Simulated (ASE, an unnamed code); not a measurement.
# ZnH4C2N4Cl2 (Pca2_1) (52 atoms): geometry optimisation, part 2 of 2

Aim: bring ZnH4C2N4Cl2 (Pca2_1) (52 atoms) to a nearby minimum of the energy and see what moves.

unnamed code; Kohn-Sham DFT, r2SCAN+D4, PAW (set soft_2), plane waves.

The cell: 4 Zn, 16 H, 8 C, 16 N and 8 Cl. Only the Γ point is sampled, in a cell whose shortest periodic width is 7 Å.

So far. Step 3 (Cell and atoms relaxed): The relaxation changed the energy by -240 meV/atom, and atoms moved by 0.33 Å r.m.s., 0.53 Å at most.

**4. Distances and neighbours after relaxation**

Bonds before and after, by the cutoffs listed below:

```csv
pair,bonds before,bonds after,mean before (Å),mean after (Å),spread before (Å),spread after (Å)
H-N,16,16,0.861,1.014,0.024,0.003
N-C,20,20,1.292,1.293,0.081,0.070
N-Zn,8,8,2.049,2.034,0.063,0.072
Cl-Zn,8,8,2.242,2.218,0.028,0.004
```

Density 2.08 g/cm³, 13.55 Å³ an atom.

g(r), total and by pair (bins of 0.2 Å):

```
r (Å)  total   H-H    H-N   H-C  H-Cl  H-Zn   N-N
 1.00   3.16  0.00  16.70  0.00  0.00  0.00  0.00
 1.20   1.11  0.00   0.00  0.00  0.00  0.00  0.00
 1.40   1.39  0.00   0.00  0.00  0.00  0.00  0.00
 1.60   0.00  0.00   0.00  0.00  0.00  0.00  0.00
 1.80   0.56  5.90   0.00  0.00  0.00  0.00  0.00
 2.00   1.01  0.00   0.00  8.45  0.00  0.00  0.00
 2.20   1.16  1.70   0.00  0.00  1.70  0.00  1.70
 2.40   1.15  0.00   0.71  1.43  4.60  0.00  4.67
 2.60   0.38  0.00   2.01  0.00  0.00  0.00  0.00
 2.80   0.32  0.00   0.00  0.00  0.00  2.12  0.00
 3.00   0.46  0.00   0.97  0.00  1.92  0.00  0.96
 3.20   1.28  0.87   2.52  1.69  0.00  1.64  0.84
 3.40   1.51  1.52   0.80  1.54  0.80  1.50  0.72
 3.60   1.38  3.45   1.40  1.35  1.33  0.00  1.41
 3.80   1.04  0.00   0.61  1.25  1.23  1.23  0.00
 4.00   1.46  1.61   1.94  0.00  1.07  1.84  1.35
 4.20   0.83  1.50   0.25  1.48  1.52  1.24  1.23
 4.40   1.12  0.45   1.58  1.38  0.00  2.69  0.89
 4.60   0.79  0.42   0.41  0.43  2.95  1.64  0.41
 4.80   0.79  1.52   0.56  1.15  0.37  1.49  0.74
 5.00   0.74  0.35   0.35  1.06  0.35  0.72  1.41
 5.20   1.19  0.88   1.47  0.64  1.28  1.29  0.96
 5.40   0.55  0.08   0.90  0.59  0.29  0.58  0.00
 5.60   0.93  0.29   0.98  0.28  1.39  0.55  0.84
 5.80   0.90  0.80   0.66  0.78  1.80  0.53  1.03
 6.00   0.89  0.48   1.23  0.98  0.24  1.92  0.49
 6.20   0.98  0.68   0.59  1.83  1.14  0.45  1.39
 6.40   1.21  1.08   0.93  1.29  1.45  1.73  2.57
```

Bonds by pair of elements; cutoffs follow the first minimum of g(r), held within bounds set by covalent radii, and pairs that aren't listed don't count as bonded:

```csv
pair A-B,cutoff (Å),bonds,mean length (Å),spread (Å),shortest (Å),B about A,A about B
H-N,1.27,16,1.01,0.003,1.01,1,1
N-C,1.77,20,1.29,0.07,1.16,1.25,2.5
N-Zn,2.52,8,2.03,0.072,1.96,0.5,2
Cl-Zn,2.62,8,2.22,0.004,2.21,1,2
```

How many atoms have how many bonded neighbours:

```
element  mean   1  2   3  4
      C   2.5   0  4   4  0
     Cl     1   8  0   0  0
      H     1  16  0   0  0
      N  2.75   0  4  12  0
     Zn     4   0  0   0  4
```

Bond length by coordination (bonds to H left out):

```
element  coordination  atoms  mean bond length (Å)
      C             2      4                  1.23
      C             3      4                  1.34
      N             2      4                  1.56
      N             3     12                  1.48
```

Counting bonds as in the table, 50 % of C atoms have 2 and as many 3, all Cl atoms have 1, all H atoms have 1 and 75 % of N atoms have 3 bonded neighbours.

**5. Single point at the relaxed geometry**

One more single point at the end of the walk gives the fuller output and checks the residual forces.

The input, input.yaml:

```yaml
crystal:
  lattice:
    - [12.98073, -0.00038, 0.0009]
    - [-0.00021, 7.69751, -7.0e-05]
    - [0.00049, -7.0e-05, 7.05302]
  atoms:
    - { symbol: Zn, position: [0.4324, 0.24223, 0.71544] }
    - { symbol: Zn, position: [0.56781, 0.75796, 0.2154] }
    - { symbol: Zn, position: [0.93239, 0.75799, 0.71486] }
    - { symbol: Zn, position: [0.0678, 0.24241, 0.21485] }
    [... 42 atom lines left out ...]
    - { symbol: Cl, position: [0.92616, 0.48377, 0.61718] }
    - { symbol: Cl, position: [0.07401, 0.51661, 0.11717] }
    - { symbol: Cl, position: [0.33444, 0.1854, 0.96486] }
    - { symbol: Cl, position: [0.6658, 0.81482, 0.46469] }
    - { symbol: Cl, position: [0.83443, 0.81468, 0.96434] }
    - { symbol: Cl, position: [0.16576, 0.18564, 0.46423] }
kpoints:
  mp_grid: { grid: [1, 1, 1] }
hamiltonian:
  xc: r2scan
  dispersion: d4
scf:
  occupations: { method: fermi_dirac, width: 0.05 }
output:
  forces: true
  stress: true
  populations: true
  dos:
    method: { smearing: { sigma: 0.15 } }
    de: 0.1
    projected: { site_lists: { C: [C], Cl: [Cl], H: [H], "N": ["N"], Zn: [Zn] } }
  eigenvalues: true
  write_density: true
  write_potential: true
  volumetric_format: npy
```

On the command line:

```
$ dft run input.yaml --threads 4 --pin off --max-ram 8192MiB --backend cpu --events-out ev --progress --plain --runs-dir out
```

Numbers of over 12 decimals in the logs are rounded to 6 here.

Log:

```text
[...]
Crystal: 52 atoms, lattice volume = 704.733 Å³
Basis set: ecut = 500 eV, 17867 PW (Γ), exchange–correlation on 384×240×216 points (64 copies of the dense FFT grid, shifted against one another)
Bands: 168, of which v1, the nominal top of the filled ones, is band 116 counted from 1 (115 counted from 0)
Symmetry: 1 space group operations
[...]
k-points: 1
[...]
SCF iter   1: F=—  HF=-30420.918367 eV  |F-HF|=—  |Δ(HF+E_count)|=         —  Δρ=9.83e-3  dr2=3.69e-1  dr2_τ=4.97e0  ethr=1.77e-3  ⟨swp⟩=6.0  Hψ=757  notcnv=0  defer=12
[...]
SCF iter  10: F=-30420.612630 eV  HF=-30420.612630 eV  |F-HF|=1.95e-9  |Δ(HF+E_count)|=   1.36e-7  Δρ=1.72e-6  dr2=2.23e-8  dr2_τ=1.39e-9  ethr=4.31e-11  ⟨swp⟩=18.0  Hψ=1469  notcnv=0
SCF 1 converged in 10 iterations: F = -30420.612630 eV  dr2 = 2.23e-8
[...]
SCF converged after 10 iterations
Free energy (F): -30420.612630 eV
[...]
Internal energy: -30420.612630 eV  (E = F + TS)
E sigma→0 (E₀):  -30420.612630 eV
Fermi energy:    3.003067 eV
[...]
--- Forces (eV/Å), atoms counted from 1 ---
  atom   1  Zn     0.00510538    -0.00277077    -0.00667130
  atom   2  Zn    -0.00530479     0.00262013    -0.00655241
  atom   3  Zn     0.00405987     0.00358039    -0.00642108
  atom   4  Zn    -0.00528116    -0.00427028    -0.00598869
  atom   5  H      0.00007717     0.00049482    -0.00133818
  atom   6  H     -0.00109991    -0.00132524    -0.00119556
  atom   7  H      0.00138011    -0.00241963    -0.00123217
  atom   8  H      0.00002140     0.00170910    -0.00123184
  atom   9  H     -0.00038526    -0.00010051     0.00221101
  atom  10  H     -0.00002736     0.00044451     0.00156602
  atom  11  H     -0.00159567    -0.00015081     0.00192534
  atom  12  H     -0.00313846    -0.00122077     0.00209920
  atom  13  H      0.00464347     0.00042583    -0.00164649
  atom  14  H     -0.00129626     0.00066984     0.00005184
[...]
atom  51  Cl    -0.00452407     0.00227714     0.00534784
  atom  52  Cl     0.00550771    -0.00191908     0.00690170
  max |Σ_I F_I| component: 5.02e-5 eV/Å
--- Stress (GPa, compression-positive) ---
       -0.003726      -0.000256       0.000914
       -0.000256      -0.028509      -0.001065
        0.000914      -0.001065      -0.022406
  P = ⅓ Tr σ = -0.0182 GPa (-0.182 kbar)
--- Band table (eV) ---
[...]
--- Löwdin populations: 52 sites ---
  site symbol       q [e]
     0     Zn     10.5388
     1     Zn     10.5388
     2     Zn     10.5388
[...]
51     Cl      7.6652
  spilling = 0.010364 (of n_electrons = 232.000000)
```

Run time: 15 s. Hardware: 4 threads of AMD EPYC 7R43, shared host; peak memory 1.9 GiB; 54 s of CPU time.

Numbers from this run:

```
free energy                                      : -30420.6126 eV
free energy per atom                             : -585.0118 eV/atom
SCF cycles                                       : 10
pressure                                         : -0.01821 GPa
r.m.s. force component                           : 0.00331 eV/Å
longest force                                    : 0.01265 eV/Å
Fermi energy                                     : 3.003 eV
gap (highest filled to lowest empty level) : 5.282 eV
spilling of the projection                       : 0.01036
```

Löwdin charges by element and coordination (they lack the spilled electrons, 0.046 e an atom on average):

```
element  coordination  atoms  mean charge (e)  spread   least    most
      C           all      8            0.431   0.048   0.383   0.479
      C             2      4            0.383       0   0.383   0.383
      C             3      4            0.479       0   0.479   0.479
     Cl           all      8           -0.653  0.0123  -0.665  -0.641
      H           all     16            0.335  0.0046   0.328   0.339
      N           all     16           -0.439  0.0098  -0.454  -0.426
      N             2      4           -0.439       0  -0.439  -0.439
      N             3     12           -0.439  0.0113  -0.454  -0.426
     Zn           all      4             1.46       0    1.46    1.46
```

States in the cell by windows of 1 eV, zero at the Fermi level; the larger projections on atomic orbitals stand beside the total:

```
from (eV)  to (eV)  total   N p  Cl p  Zn d  C p
      -10       -9    9.3   5.1   0.1   0.9  0.4
       -9       -8   22.4  12.2   0.2   2.9  3.2
       -8       -7   37.2   4.9   2.1  26.5  2.4
       -7       -6   10.0   3.0   0.6   3.9  1.9
       -6       -5   10.5   4.3   0.8   2.1  2.8
       -5       -4   12.3   3.3   6.1   1.1  0.6
       -4       -3   34.7  11.1  20.6   1.5  0.5
       -3       -2   23.5   7.4  15.0   0.6  0.1
       -2        2    0.0   0.0   0.0   0.0  0.0
        2        3   10.4   3.7   0.1   0.0  4.5
        3        4    7.6   2.2   0.2   0.0  2.7
        4        5    6.7   0.8   0.4   0.0  0.9
```

Between -24 and -10 eV lie 72 more states.

The levels nearest the highest filled one (over half full), pooled over k-points and spins:

```csv
level less the highest filled one (eV),occupation
-0.224,2
-0.195,2
-0.187,2
-0.128,2
-0.0294,2
0,2
5.28,0
5.35,0
5.42,0
5.50,0
5.52,0
5.57,0
```

Valence density in the bc plane at fractional x = 0.074, with atoms of Zn and C and N and Cl within 0.2 Å of it. It is the smooth field of the valence electrons, not physical close to the nuclei.

Values in e/Å³, 10 rows by 16 columns, each cell a mean:
```
 3  2  1  0  0  0  0  0  0  0  0  0  0  1  1  2
 1  0  0  0  0  0  0  0  0  0  0  0  2  3  2  1
 0  0  0  0  0  0  0  0  0  0  0  0  2  2  1  0
 0  0  0  0  0  0  0  0  0  0  0  0  0  0  0  0
 0  0  0  0  0  0  0  0  0  0  0  0  0  0  0  0
 0  0  0  0  0  0  0  0  0  0  0  0  0  0  0  0
 0  0  0  1  1  0  0  0  0  0  0  0  0  0  0  0
 0  0  1 12 16  1  0  1  1  1  0  0  0  0  0  0
 0  1  1  3  4  1  1  2  1  2  1  0  0  0  0  0
 2  3  2  0  0  0  0  1  1  1  0  0  0  0  0  1
```
Columns run along b (7.7 Å), rows up along c (7.1 Å). Atoms in or near the plane, at fractional coordinates: Zn at (0.24, 0.21), C at (0.95, 0.91), N at (0.82, 0.80), N at (0.07, 0.01), Cl at (0.52, 0.12).

Electrostatic potential energy in the bc plane at fractional x = 0.074, with atoms of Zn and C and N and Cl within 0.2 Å of it. With pseudopotentials it is smooth inside the atoms' cores, unlike the true potential.

Values in eV, 10 rows by 16 columns, each cell a mean:
```
-40 -28  -6   6   7   8   8   7   6   6   7   7   4  -2 -27 -46
-12   4   7   8   8   8   8   8   7   7   6   2 -26 -42 -32 -30
  5   7   8   8   8   8   7   5   3   4   4   2 -20 -32 -10   3
  8   8   8   8   8   8   7   2  -9   0   4   5   5   5   6   7
  8   8   7   7   7   8   7   6   5   5   6   6   7   7   7   8
  7   7   5   4   5   6   7   7   7   7   7   7   7   7   7   7
  7   5   0 -10 -11  -1   5   7   7   7   7   7   7   7   7   7
  6   3 -16 -36 -38 -20   0  -5 -12  -3   5   7   7   7   7   7
  2  -2  -9 -24 -26 -11  -6 -38 -49 -35  -2   6   7   7   7   6
-33 -45 -19   2   3   4   2 -19 -31 -17   3   7   7   5   2  -3
```
Columns run along b (7.7 Å; values clipped at the 3rd and 97th percentile), rows up along c (7.1 Å). Atoms in or near the plane, at fractional coordinates: Zn at (0.24, 0.21), C at (0.95, 0.91), N at (0.82, 0.80), N at (0.07, 0.01), Cl at (0.52, 0.12).

Mean Löwdin charges: C +0.43, Cl -0.65, H +0.34, N -0.44, Zn +1.46 e (they miss 1.0 % of the electrons, so they add up to more than the cell's charge).

Local excerpt of 9 atoms (numbers count through the whole input) about Zn4, one of the 4 Zn atoms; x, y, z are measured from there.

| atom | x | y | z | distance (Å) | bonds | Löwdin charge (e) |
| --- | --- | --- | --- | --- | --- | --- |
| Zn4 | 0.00 | 0.00 | 0.00 | 0.00 | 4 | 1.46 |
| N43 | 0.14 | -1.31 | -1.45 | 1.96 | 2 | -0.44 |
| N40 | -1.97 | -0.48 | 0.57 | 2.11 | 3 | -0.44 |
| Cl52 | 1.27 | -0.44 | 1.76 | 2.21 | 1 | -0.67 |
| Cl48 | 0.08 | 2.11 | -0.69 | 2.22 | 1 | -0.64 |
| C28 | -1.99 | -1.51 | 1.35 | 2.84 | 2 | 0.38 |
| H12 | -2.20 | 1.78 | -0.49 | 2.87 | 1 | 0.34 |
| C27 | 0.23 | -2.22 | -2.17 | 3.11 | 2 | 0.38 |
| C24 | -3.14 | 0.12 | 0.23 | 3.15 | 3 | 0.48 |

The column of bonds counts only the pairs H-N within 1.27 Å, N-C within 1.77 Å, N-Zn within 2.52 Å, Cl-Zn within 2.62 Å; other neighbours, such as metal atoms beside each other in a compound, aren't counted, and periodic images can show an atom twice.

**6. Outcome**

| Quantity | Value |
| --- | --- |
| energy change in the relaxation | -240.1 meV/atom |
| r.m.s. displacement | 0.325 Å |
| largest displacement | 0.533 Å |
| free energy per atom | -585.0118 eV/atom |
| density | 2.077 g/cm³ |
| pressure | -0.01821 GPa |
| r.m.s. force component | 0.00331 eV/Å |
| gap (highest filled to lowest empty level) | 5.282 eV |
| wall time of the 3 DFT runs | 3 min |

In words: Relaxation lowers the energy by 240 meV/atom and moves atoms by 0.33 Å r.m.s.; the r.m.s. force component goes from 4.6 to 0.0033 eV/Å, the pressure goes from 11 to -0.018 GPa, and the gap from 5.08 to 5.28 eV. Displacements are taken in the final cell, so they leave out its strain. By the final cutoffs no bond was broken or made. The cell shrank by 5.8 % in volume. First to last step the energy falls by 12.484 eV, across changes of basis; the largest move, 0.53 Å, is that of H20, with 3 other atoms within 2 % of it. The H-N bonds change most in mean length: from 0.861 Å (spread 0.024) to 1.014 Å (spread 0.003). Counting bonds as in the table, 50 % of C atoms have 2 and as many 3, all Cl atoms have 1, all H atoms have 1 and 75 % of N atoms have 3 bonded neighbours. Between filled and empty levels lie 5.28 eV at Γ alone; the mesh holds the band edges only if they fold onto it, so the gap at this level can be narrower or closed, while semilocal functionals tend to narrow gaps against experiment.

What to keep in mind: Forces of over 1 eV/Å at the start, largest on H, show that the listed positions lie far from a minimum at this level.

[Logs are printed without paths, hosts, clocks, repeated set-up lines and the standing remarks that a program may print on its own settings, such as how far it seeks lower states.]

[Hosts, paths, dates, database ids (printed as entryN), source tags and the programs' standing remarks are cut or masked in the printed files.]
